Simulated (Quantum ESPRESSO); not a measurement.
## Input and output of a self-consistent single point for K2VCl6 (Fm-3m, 9 atoms in the cell) (Quantum ESPRESSO)

Method: LDA (PW92), PseudoDojo standard norm-conserving (LDA) pseudopotentials (plane waves; Quantum ESPRESSO 7.5).

This input was run:

```fortran
&CONTROL
  calculation = 'scf'
  outdir = './out'
  pseudo_dir = './'
  verbosity = 'high'
  tprnfor = .true.
  tstress = .true.
/
&SYSTEM
  ibrav = 2
  A = 9.7145700000
  nat = 9
  ntyp = 3
  ecutwfc = 85
  occupations = 'smearing'
  smearing = 'fd'
  degauss = 0.0073499
  nspin = 2
  starting_magnetization(2) = 0.154
/
&ELECTRONS
  conv_thr = 1.0d-10
  mixing_beta = 0.5
/
ATOMIC_SPECIES
K     39.0983  K.upf
V     50.9415  V.upf
Cl    35.4500  Cl.upf
ATOMIC_POSITIONS {crystal}
K     0.2500000000    0.2500000000    0.2500000000
K     0.7500000000    0.7500000000    0.7500000000
V     0.0000000000    0.0000000000    0.0000000000
Cl    0.7618200000    0.2381800000    0.2381800000
Cl    0.2381800000    0.7618200000    0.7618200000
Cl    0.2381800000    0.7618200000    0.2381800000
Cl    0.7618200000    0.2381800000    0.7618200000
Cl    0.2381800000    0.2381800000    0.7618200000
Cl    0.7618200000    0.7618200000    0.2381800000
K_POINTS {automatic}
3 3 3  0 0 0
```

Output (repeated stretches shortened):

```
     G-vector sticks info
     --------------------
     sticks:   dense  smooth     PW     G-vecs:    dense   smooth      PW
     Sum        3943    3943   1057               163641   163641   22659

     bravais-lattice index     =            2
     lattice parameter (alat)  =      18.3579  a.u.
     unit-cell volume          =    1546.7045 (a.u.)^3
     number of atoms/cell      =            9
     number of atomic types    =            3
     number of electrons       =        73.00
     number of Kohn-Sham states=           44
     kinetic-energy cutoff     =      85.0000  Ry
     charge density cutoff     =     340.0000  Ry
     scf convergence threshold =      1.0E-10
     mixing beta               =       0.5000
     number of iterations used =            8  plain     mixing
     Exchange-correlation= SLA  PW   NOGX NOGC
                           (   1   4   0   0   0   0   0)

     crystal axes: (cart. coord. in units of alat)
               a(1) = (  -0.500000   0.000000   0.500000 )
               a(2) = (   0.000000   0.500000   0.500000 )
               a(3) = (  -0.500000   0.500000   0.000000 )

     reciprocal axes: (cart. coord. in units 2 pi/alat)
               b(1) = ( -1.000000 -1.000000  1.000000 )
               b(2) = (  1.000000  1.000000  1.000000 )
               b(3) = ( -1.000000  1.000000 -1.000000 )

     ./K.upf
     Pseudo is Norm-conserving + core correction, Zval =  9.0
     Using radial grid of 2170 points,  6 beta functions with:

     ./V.upf
     Pseudo is Norm-conserving + core correction, Zval = 13.0
     Using radial grid of 1518 points,  6 beta functions with:

     ./Cl.upf
     Pseudo is Norm-conserving + core correction, Zval =  7.0
     Using radial grid of 1016 points,  6 beta functions with:

     atomic species   valence    mass     pseudopotential
     K                 9.00    39.09830     K ( 1.00)
     V                13.00    50.94150     V ( 1.00)
   [... lines left out ...]
         2        K      tau(   2) = (  0.7500000  0.7500000  0.7500000  )
         3        V      tau(   3) = (  0.0000000  0.0000000  0.0000000  )
         4        Cl     tau(   4) = (  0.7618200  0.2381800  0.2381800  )
         5        Cl     tau(   5) = (  0.2381800  0.7618200  0.7618200  )
         6        Cl     tau(   6) = (  0.2381800  0.7618200  0.2381800  )
         7        Cl     tau(   7) = (  0.7618200  0.2381800  0.7618200  )
         8        Cl     tau(   8) = (  0.2381800  0.2381800  0.7618200  )
         9        Cl     tau(   9) = (  0.7618200  0.7618200  0.2381800  )

     number of k points=     4  Fermi-Dirac smearing, width (Ry)=  0.0073
                       cart. coord. in units 2pi/alat
        k(    1) = (   0.0000000   0.0000000   0.0000000), wk =   0.0370370
        k(    2) = (  -0.3333333   0.3333333  -0.3333333), wk =   0.2962963
        k(    3) = (   0.0000000   0.6666667   0.0000000), wk =   0.2222222
        k(    4) = (   0.6666667  -0.0000000   0.6666667), wk =   0.4444444

     Dense  grid:   163641 G-vectors     FFT dimensions: (  80,  80,  80)

     Initial potential from superposition of free atoms

     starting charge      72.9669, renormalised to      73.0000
     Self-consistent Calculation

     iteration #  1     ecut=    85.00 Ry     beta= 0.50
     Davidson diagonalization with overlap

---- Real-time Memory Report at c_bands before calling an iterative solver
           313 MiB given to the printing process from OS
           300 MiB allocation reported by mallinfo(arena+hblkhd)
------------------
     ethr =  1.00E-02,  avg # of iterations =  6.5

     Threshold (ethr) on eigenvalues was too large:
     Diagonalizing with lowered threshold

     Davidson diagonalization with overlap

---- Real-time Memory Report at c_bands before calling an iterative solver
           373 MiB given to the printing process from OS
           321 MiB allocation reported by mallinfo(arena+hblkhd)
------------------
     ethr =  6.19E-04,  avg # of iterations =  2.4

     total energy              =    -464.85024852 Ry
     estimated scf accuracy    <       0.42848058 Ry

     total magnetization       =     1.00 Bohr mag/cell
     absolute magnetization    =     1.28 Bohr mag/cell

   [... lines left out ...]

     total magnetization       =     1.00 Bohr mag/cell
     absolute magnetization    =     1.24 Bohr mag/cell

     iteration # 13     ecut=    85.00 Ry     beta= 0.50
     Davidson diagonalization with overlap

---- Real-time Memory Report at c_bands before calling an iterative solver
           490 MiB given to the printing process from OS
           480 MiB allocation reported by mallinfo(arena+hblkhd)
------------------
     ethr =  1.42E-13,  avg # of iterations =  2.9

     Magnetic moment per site  (integrated on atomic sphere of radius R)
     atom   1 (R=0.146)  charge=  7.9740  magn=  0.0015
     atom   2 (R=0.146)  charge=  7.9740  magn=  0.0015
     atom   3 (R=0.098)  charge= 10.4620  magn=  0.9197
     atom   4 (R=0.098)  charge=  4.9707  magn= -0.0132
     atom   5 (R=0.098)  charge=  4.9707  magn= -0.0132
     atom   6 (R=0.098)  charge=  4.9707  magn= -0.0132
     atom   7 (R=0.098)  charge=  4.9707  magn= -0.0132
     atom   8 (R=0.098)  charge=  4.9707  magn= -0.0132
     atom   9 (R=0.098)  charge=  4.9707  magn= -0.0132
     End of self-consistent calculation

 ------ SPIN UP ------------

          k = 0.0000 0.0000 0.0000 ( 20395 PWs)   bands (ev):

   -61.7207 -35.8485 -35.8485 -35.8485 -25.1995 -25.1961 -11.5499 -10.7380
   -10.7380 -10.7380 -10.5694 -10.5694  -8.9147  -8.9147  -8.9147  -8.8821
    -8.8821  -8.8821  -1.6911  -0.5727  -0.5727  -0.5727  -0.3619  -0.3619
    -0.3619  -0.0945  -0.0945   1.5016   1.5016   1.5016   2.0683   2.0683
     2.0683   2.4035   2.4035   2.4035   3.3566   3.3566   3.3566   5.9681
     5.9681   7.5851   8.7520   9.0477

     occupation numbers
     1.0000   1.0000   1.0000   1.0000   1.0000   1.0000   1.0000   1.0000
     1.0000   1.0000   1.0000   1.0000   1.0000   1.0000   1.0000   1.0000
     1.0000   1.0000   1.0000   1.0000   1.0000   1.0000   1.0000   1.0000
     1.0000   1.0000   1.0000   1.0000   1.0000   1.0000   1.0000   1.0000
     1.0000   1.0000   1.0000   1.0000   0.7346   0.7346   0.7346   0.0000
     0.0000   0.0000   0.0000   0.0000

          k =-0.3333 0.3333-0.3333 ( 20410 PWs)   bands (ev):

   -61.7207 -35.8485 -35.8485 -35.8485 -25.1986 -25.1969 -11.4614 -10.9043
   -10.7064 -10.7064 -10.6221 -10.6221  -8.8920  -8.8920  -8.8738  -8.8738
    -8.8556  -8.8493  -1.3371  -0.5954  -0.4869  -0.4869  -0.4344  -0.3114
    -0.3114   0.1459   0.1459   1.1083   1.1083   1.1828   1.6643   1.9954
     1.9954   2.0628   2.0628   2.1960   3.4411   3.5137   3.5137   5.7749
     5.7749   8.5751   9.3782   9.7734

     occupation numbers
     1.0000   1.0000   1.0000   1.0000   1.0000   1.0000   1.0000   1.0000
     1.0000   1.0000   1.0000   1.0000   1.0000   1.0000   1.0000   1.0000
     1.0000   1.0000   1.0000   1.0000   1.0000   1.0000   1.0000   1.0000
     1.0000   1.0000   1.0000   1.0000   1.0000   1.0000   1.0000   1.0000
     1.0000   1.0000   1.0000   1.0000   0.5432   0.3653   0.3653   0.0000
     0.0000   0.0000   0.0000   0.0000

   [... 2 blocks of this kind left out ...]

 ------ SPIN DOWN ----------

          k = 0.0000 0.0000 0.0000 ( 20395 PWs)   bands (ev):

   -60.6441 -34.7901 -34.7901 -34.7901 -25.1989 -25.1954 -11.5491 -10.7449
   [... lines left out ...]
     the Fermi energy is     3.4584 ev
!    total energy              =    -465.02873060 Ry
   [... lines left out ...]
     xc contribution           =    -100.87666081 Ry
     ewald contribution        =    -284.49415389 Ry

     total magnetization       =     1.00 Bohr mag/cell
     absolute magnetization    =     1.24 Bohr mag/cell

     convergence has been achieved in  13 iterations

     Forces acting on atoms (cartesian axes, Ry/au):

     atom    1 type  1   force =     0.00000000    0.00000000    0.00000000
     atom    2 type  1   force =     0.00000000    0.00000000    0.00000000
     atom    3 type  2   force =     0.00000000    0.00000000   -0.00000000
     atom    4 type  3   force =     0.00000000   -0.01300133    0.00000000
     atom    5 type  3   force =     0.00000000    0.01300133    0.00000000
     atom    6 type  3   force =     0.01300133    0.00000000    0.00000000
     atom    7 type  3   force =    -0.01300133    0.00000000   -0.00000000
     atom    8 type  3   force =     0.00000000    0.00000000   -0.01300133
     atom    9 type  3   force =    -0.00000000   -0.00000000    0.01300133

     Total force =     0.031847     Total SCF correction =     0.000011

          total   stress  (Ry/bohr**3)                   (kbar)     P=      -29.78
  -0.00020245  -0.00000000  -0.00000000          -29.78       -0.00       -0.00
  -0.00000000  -0.00020245   0.00000000           -0.00      -29.78        0.00
  -0.00000000   0.00000000  -0.00020245           -0.00        0.00      -29.78

   JOB DONE.
```

The run converged in 13 iterations.

The starting cell comes from a database of computed structures (which also holds hypothetical and non-ambient phases and stackings), without a prior relaxation at this level. With one magnetic atom in the cell only a parallel order is possible.

Cost on one core of a shared machine: roughly 5 min.
